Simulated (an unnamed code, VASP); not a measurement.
## ZnP: VASP beside the unnamed code

Aim: how closely do two programs agree when they are given the same cell, functional and k mesh? The cell is invented: other elements were put on sites of a known structure type. It may not be a known or stable phase. The cell is taken from a series of VASP runs on this material, whose earlier steps may have relaxed, scaled or displaced it; both programs get it as it stands.

Main program and level: unnamed code; plane waves, with VASP 6.6.1 beside it; single point at PBE.

**1. The structure**

The structure is cubic, space group Pm-3m (No. 221). The conventional cell has a = 3.150 Å, b = 3.150 Å, c = 3.150 Å, α = 90.00°, β = 90.00°, γ = 90.00°. Nearest to Zn lie 8 P at 2.73 Å. Nearest to P lie 8 Zn at 2.73 Å. Farther neighbours are not listed.

**2. VASP: single point, PBE**

A single point gives forces, pressure and levels at one fixed geometry, so differences don't come from the geometry; what else differs is listed under the comparison.

Lines of VASP's logs that name or quote its potential files are left out.

Input file INCAR:

```
SYSTEM = ZnP
PREC = Accurate
ENCUT = 400
EDIFF = 1E-06
NELM = 100
ISMEAR = -1
SIGMA = 0.05
LREAL = .FALSE.
ALGO = Normal
GGA = PE
LORBIT = 11
LWAVE = .FALSE.
LCHARG = .TRUE.
ISIF = 2
LELF = .TRUE.
LVHAR = .TRUE.
```

Input file POSCAR:

```
ZnP
1.0
    3.1502121638      0.0000000000      0.0000000000
    0.0000000000      3.1502121638      0.0000000000
    0.0000000000      0.0000000000      3.1502121638
Zn P
1 1
Direct
    0.0000000000      0.0000000000      0.0000000000
    0.5000000000      0.5000000000      0.5000000000
```

Input file KPOINTS:

```
Automatic mesh
0
Gamma
7 7 7
0 0 0
```

The projector-augmented-wave data sets are Zn and P (PBE family, release 64).

The run is started by

```bash
$ mpirun -np 1 vasp_std
```

Numbers of over 12 decimals in the logs are rounded to 6 here.

The log of the run:

```text
[banner, memory and clock lines left out]
running    1 mpi-ranks, on    1 nodes
 distrk:  each k-point on    1 cores,    1 groups
 distr:  one band on    1 cores,    1 groups

 POSCAR found type information on POSCAR ZnP
 POSCAR found :  2 types and       2 ions
 LDA part: xc-table for (Slater+PW92), standard interpolation
 POSCAR, INCAR and KPOINTS ok, starting setup
 FFT: planning ... GRIDC
 FFT: planning ... GRID_SOFT
 FFT: planning ... GRID
 WAVECAR not read
 entering main loop
       N       E                     dE             d eps       ncg     rms          rms(c)
DAV:   1     0.619550472519E+02    0.61955E+02   -0.72393E+03   480   0.146E+03
DAV:   2    -0.283754140822E+01   -0.64793E+02   -0.61497E+02   508   0.252E+02
DAV:   3    -0.588592216331E+01   -0.30484E+01   -0.29875E+01   580   0.548E+01
DAV:   4    -0.591983585638E+01   -0.33914E-01   -0.33819E-01   524   0.562E+00
DAV:   5    -0.592022290841E+01   -0.38705E-03   -0.38703E-03   572   0.643E-01    0.487E+00
DAV:   6    -0.569797367163E+01    0.22225E+00   -0.83385E-01   636   0.322E+01    0.386E+00
DAV:   7    -0.568221631221E+01    0.15757E-01   -0.13993E-01   556   0.670E+00    0.181E+00
DAV:   8    -0.567730789243E+01    0.49084E-02   -0.73589E-03   624   0.124E+00    0.292E-01
DAV:   9    -0.567703791669E+01    0.26998E-03   -0.96119E-04   708   0.663E-01    0.555E-02
DAV:  10    -0.567702617946E+01    0.11737E-04   -0.22869E-04   648   0.211E-01    0.141E-02
DAV:  11    -0.567702584461E+01    0.33485E-06   -0.16668E-05   524   0.504E-02    0.954E-03
DAV:  12    -0.567702606264E+01   -0.21803E-06   -0.12558E-06   312   0.169E-02
   1 F= -.56770261E+01 E0= -.56753192E+01  d E =-.341373E-02
```

From OUTCAR (step 2):

```text
ion  position               nearest neighbor table
   1  0.000  0.000  0.000-   2 2.73   2 2.73   2 2.73   2 2.73   2 2.73   2 2.73   2 2.73   2 2.73

  LATTYP: Found a simple cubic cell.
 ALAT       =     3.1502121638

 Subroutine GETGRP returns: Found 48 space group operations
 (whereof 48 operations were pure point group operations)

The static configuration has the point symmetry O_h .

 Found     20 irreducible k-points:

   k-points           NKPTS =     20   k-points in BZ     NKDIM =     20   number of bands    NBANDS=     12

   dimension x,y,z NGX =    24 NGY =   24 NGZ =   24
   dimension x,y,z NGXF=    48 NGYF=   48 NGZF=   48

   ENCUT  =  400.0 eV  29.40 Ry    5.42 a.u.   5.14  5.14  5.14*2*pi/ulx,y,z

   NELECT =      17.0000    total number of electrons

 k-points in reciprocal lattice and weights: Automatic mesh
   0.00000000  0.00000000  0.00000000       0.003
   0.14285714  0.00000000  0.00000000       0.017
   0.28571429  0.00000000  0.00000000       0.017
   0.42857143  0.00000000  0.00000000       0.017
   0.14285714  0.14285714  0.00000000       0.035
   0.28571429  0.14285714  0.00000000       0.070
   0.42857143  0.14285714  0.00000000       0.070
   0.28571429  0.28571429  0.00000000       0.035
   0.42857143  0.28571429  0.00000000       0.070
[...]
0.42857143  0.42857143  0.28571429       0.070
   0.42857143  0.42857143  0.42857143       0.023

 average (electrostatic) potential at core
       1 -33.9707       2 -83.4801

 E-fermi :   5.7557

 k-point     1 :       0.0000    0.0000    0.0000
  band No.  band energies     occupation
    ...
      5      -1.3270      2.00000
      6      -1.3270      2.00000
      7       5.4444      1.99605
      8       5.4444      1.99605
      9       5.4444      1.99605
     10       7.0609      0.00000
     11      10.9648      0.00000
     12      10.9648      0.00000

 k-point     2 :       0.1429    0.0000    0.0000
  band No.  band energies     occupation
    ...
      5      -1.3733      2.00000
      6      -1.3226      2.00000
      7       3.2610      2.00000
      8       5.7248      1.29961
      9       5.7248      1.29961
     10       8.1512      0.00000
     11      11.1520      0.00000
     12      12.6503      0.00000

 k-point     3 :       0.2857    0.0000    0.0000
  band No.  band energies     occupation
    ...
      3      -1.7099      2.00000
      4      -1.4723      2.00000
      5      -1.4723      2.00000
      6      -1.3123      2.00000
      7       0.7010      2.00000
      8       6.4708      0.00000
      9       6.4708      0.00000
     10       9.1383      0.00000
     11      11.6689      0.00000
     12      14.1003      0.00000

  Total        0.0135701      0.0135701      0.0135701      0.0000000      0.0000000      0.0000000
  in kB        0.6954646      0.6954646      0.6954646      0.0000000      0.0000000      0.0000000
  external PRESSURE =       0.6954646 kB  Pullay stress =       0.0000000 kB

  energy-cutoff  :      400.00
  volume of cell :       31.26
      direct lattice vectors                 reciprocal lattice vectors
     3.150212164  0.000000000  0.000000000     0.317438937  0.000000000  0.000000000
     0.000000000  3.150212164  0.000000000     0.000000000  0.317438937  0.000000000
     0.000000000  0.000000000  3.150212164     0.000000000  0.000000000  0.317438937

 POSITION                                       TOTAL-FORCE (eV/Angst)
 -----------------------------------------------------------------------------------
      0.00000      0.00000      0.00000         0.000000      0.000000      0.000000
      1.57511      1.57511      1.57511         0.000000      0.000000      0.000000
 -----------------------------------------------------------------------------------
    total drift:                                0.000000      0.000000      0.000000

  FREE ENERGIE OF THE ION-ELECTRON SYSTEM (eV)
  ---------------------------------------------------
  free  energy   TOTEN  =        -5.6770260626 eV

  energy  without entropy=       -5.6736123325  energy(sigma->0) =       -5.67531920

 total charge
# of ion       s       p       d       tot
------------------------------------------
    1        0.559   0.363   9.766  10.687
    2        1.145   1.235   0.000   2.380
--------------------------------------------------
tot          1.704   1.598   9.766  13.068

[... 3 further parts left out ...]
```

The run ends at a pressure of 0.07 GPa.

**3. The unnamed code: single point, PBE**

The unnamed code runs on its default PAW (the set named soft_2) files.

The same cell, functional, mesh and smearing now go to the unnamed code, which takes its cutoff from its data sets.

Input file input.yaml:

```yaml
crystal:
  lattice:
    - [3.1502121638, 0.0, 0.0]
    - [0.0, 3.1502121638, 0.0]
    - [0.0, 0.0, 3.1502121638]
  atoms:
    - { symbol: Zn, position: [0.0, 0.0, 0.0] }
    - { symbol: P, position: [0.5, 0.5, 0.5] }
hamiltonian:
  xc: pbe
  pseudopotentials: { kind: paw }
kpoints:
  mp_grid: { grid: [7, 7, 7] }
scf:
  occupations: { method: fermi_dirac, width: 0.05 }
  n_extra_bands: 4
output:
  forces: true
  stress: true
  eigenvalues: true
  write_density: true
  write_potential: true
  elf: true
  volumetric_format: npy
```

The run is started by

```bash
$ dft run input.yaml --threads 2 --pin off --max-ram 4608MiB --backend cpu --events-out ev --progress --plain --runs-dir out
```

The log of the run:

```text
scf.n_extra_bands = 4 over 9 filled bands (N_el = 17.0): the run solves 13 bands
Engine: dft, x86_64-unknown-linux-gnu
Pseudopotentials: kind: paw
Pseudopotential: Zn, paw, valence charge 12, recommended cutoff 420 eV (normal), Zn.paw
Pseudopotential: P, paw, valence charge 5, recommended cutoff 420 eV (normal), P.paw
Functional definition: PBE
  parameter kappa = 0.804
  parameter beta = 0.066725
  exchange = pbe_x(kappa = kappa, mu = beta*pi^2/3)
  correlation = pbe_c(beta = beta)
Crystal: 2 atoms, lattice volume = 31.262 Å³
Basis set: ecut = 420 eV, 619 PW (Γ), exchange–correlation on 48×48×48 points (8 copies of the dense FFT grid, shifted against one another)
Bands: 13, of which v1, the nominal top of the filled ones, is band 9 counted from 1 (8 counted from 0)
Symmetry: 48 space group operations
Space group: Pm-3m (ITA 221), of the structure as read, at distance tolerance 3.2e-5 Å
k-points: 20 of 343
Non-local potential: Zn, projectors of the file, l = 0: 2, l = 1: 2, l = 2: 3, l = 3: 1
Non-local potential: P, projectors of the file, l = 0: 2, l = 1: 2, l = 2: 2
PAW form: soft (Blöchl's): semilocal exchange-correlation on the pseudo side does not see the compensation charge
PAW one-centre angular grid: Zn, 590 points (default); XC on 64 Gauss nodes
PAW one-centre angular grid: P, 110 points (default); XC on 64 Gauss nodes
Initial density: superposition of atomic densities (neutral atoms: chi_scale 0, normalization atom), corrected by the library's trained network
Initial wavefunctions: pseudopotential atomic-orbital guess
Functional: x = pbe(κ = 0.804, μ = 0.219515), c = pbe(β = 0.066725)
SCF iter   1: F=—  HF=-4073.916452 eV  |F-HF|=—  |Δ(HF+E_count)|=         —  Δρ=1.92e-3  dr2=1.91e-3  ethr=1.77e-3  ⟨swp⟩=6.5  Hψ=1579  notcnv=0
preconditioner: auto → none  [insulator: Δε(μ)=0.216 eV  Ē_g=11.795 eV  σ=0.050 eV  W_gap=0.63  n_scr=6 (ndim 8)  ℏωp=27.4 eV  f_vac=0.000  D(μ)=0.40/eV (n_scr^D=0)  ε∞_Penn≈6.4]
SCF iter   2: F=—  HF=-4073.916366 eV  |F-HF|=—  |Δ(HF+E_count)|=   8.55e-5  Δρ=1.71e-3  dr2=4.12e-4  ethr=1.13e-5  ⟨swp⟩=2.0  Hψ=632  notcnv=0  defer=2
SCF iter   3: F=—  HF=-4073.916232 eV  |F-HF|=—  |Δ(HF+E_count)|=   1.34e-4  Δρ=4.24e-4  dr2=5.19e-5  ethr=2.42e-6  ⟨swp⟩=2.0  Hψ=386  notcnv=0  defer=2
SCF iter   4: F=—  HF=-4073.916253 eV  |F-HF|=—  |Δ(HF+E_count)|=   2.06e-5  Δρ=1.99e-4  dr2=5.11e-6  ethr=3.05e-7  ⟨swp⟩=2.5  Hψ=427  notcnv=0  defer=2
SCF iter   5: F=—  HF=-4073.916258 eV  |F-HF|=—  |Δ(HF+E_count)|=   4.86e-6  Δρ=3.46e-5  dr2=1.58e-7  ethr=3.00e-8  ⟨swp⟩=2.0  Hψ=426  notcnv=0  defer=2
SCF iter   6: F=-4073.916258 eV  HF=-4073.916258 eV  |F-HF|=1.01e-9  |Δ(HF+E_count)|=   7.44e-8  Δρ=1.70e-6  dr2=1.37e-9  ethr=5.88e-10  ⟨swp⟩=9.0  Hψ=1707  notcnv=0
SCF 1 converged in 6 iterations: F = -4073.916258 eV  dr2 = 1.37e-9
  greatest PAW one-centre occupation: 0.983 electrons in one spin orbital (limit 2), on the Zn atom at site 0 (counted from 0), in its partial waves of l = 2
SCF converged after 6 iterations
Free energy (F): -4073.916258 eV
Harris-Foulkes:  -4073.916258 eV  (|F-HF|=1.01e-9)
Internal energy: -4073.912888 eV  (E = F + TS)
E sigma→0 (E₀):  -4073.914573 eV
Entropy (-TS):   -0.003370 eV (-1.685 meV/atom)
Fermi energy:    10.251199 eV
--- Per-component energies (eV) ---
  E_band       = 63.719329
  E_kinetic    = 199.188652
  E_local      = -1752.811254  (includes V_loc(G=0)·N_el)
  E_nonlocal   = 647.426717
  E_hartree    = 742.602323
  E_xc         = -197.778846
  E_vxc        = -111.634610  (∫ρ·V_xc dr)
  E_paw        = -2396.694059  (= ΣΔE_a)
  E_vpaw       = -403.655026  (= ΣTr[D̂ρ^β])
  E_aug_tail   = -0.000383  (compensation charges beyond the density's cutoff)
  E_ewald      = -1315.846038
  E_smearing   = -0.003370  (= −TS)
  E_closure    = 0.000000  (closes the sum)
  Σ components = -4073.916258   (vs F -4073.916258, Δ=0.00e0)
--- Forces (eV/Å), atoms counted from 1 ---
  atom   1  Zn    -0.00000000     0.00000000    -0.00000000
  atom   2  P      0.00000000    -0.00000000     0.00000000
  max |Σ_I F_I| component: 6.41e-31 eV/Å
--- Stress (GPa, compression-positive) ---
        0.241018      -0.000000       0.000000
        0.000000       0.241018       0.000000
        0.000000       0.000000       0.241018
  P = ⅓ Tr σ = 0.2410 GPa (2.410 kbar)
--- Band table (eV; the first three rows and the last of 20) ---
  k-point 0: bands = [... 5 lower, 3.1779, 9.9384, 9.9384, 9.9384, 11.5628, 15.4378, 15.4378, 23.4837]
  k-point 1: bands = [... 5 lower, 3.1824, 7.7587, 10.2196, 10.2196, 12.6518, 15.6203, 17.1125, 21.3435]
  k-point 2: bands = [... 5 lower, 3.1923, 5.2012, 10.9679, 10.9679, 13.6365, 16.1235, 18.5847, 18.8009]
  k-point 19: bands = [... 5 lower, 3.3187, 7.2344, 7.9573, 7.9573, 10.7543, 11.3364, 11.3364, 14.0155]
```

Elapsed: 1.1 s, on 2 threads of AMD EPYC 7R43, shared host; peak memory 0.3 GiB.

In the SCF lines HF is the Harris–Foulkes energy and dr2 the Hartree energy of the density residual, in eV; the loop may stop once dr2 is under the threshold and the program's other checks hold. Hψ counts applications of the Hamiltonian.

The run ends at a pressure of 0.24 GPa.

**4. Comparison**

Known differences besides the potentials themselves: the cutoff is 420 eV in the unnamed code and 400 eV in VASP; VASP leaves aspherical gradient terms in its spheres out (LASPH is not set), the unnamed code keeps them. Total energies have different zeros and are not compared.

The two programs side by side:

| quantity | unnamed code | VASP | difference |
| --- | --- | --- | --- |
| pressure (GPa) | 0.24 | 0.07 | +0.17 |
| pressure without the unnamed code's Pulay correction (GPa) | 0.16 | 0.07 | +0.09 |

The unnamed code's pressure holds a Pulay correction of 0.08 GPa; VASP's holds none.

**5. Outcome**

| Quantity | Value |
| --- | --- |
| difference in pressure (single point, PBE) | 0.17 GPa |

The difference in pressure is 0.17 GPa (single point, PBE), within the 1 GPa picked in this series as the mark of a large difference. How closely two codes agree says nothing of how well the functional describes the real material.

[Lines on the potential files, build, host, timing and source positions are cut from VASP's logs without a mark.]

[Logs are printed without paths, hosts, clocks, repeated set-up lines and the standing remarks that a program may print on its own settings, such as how far it seeks lower states.]

[Hosts, paths, dates, database ids (printed as entryN), source tags and the programs' standing remarks are cut or masked in the printed files.]
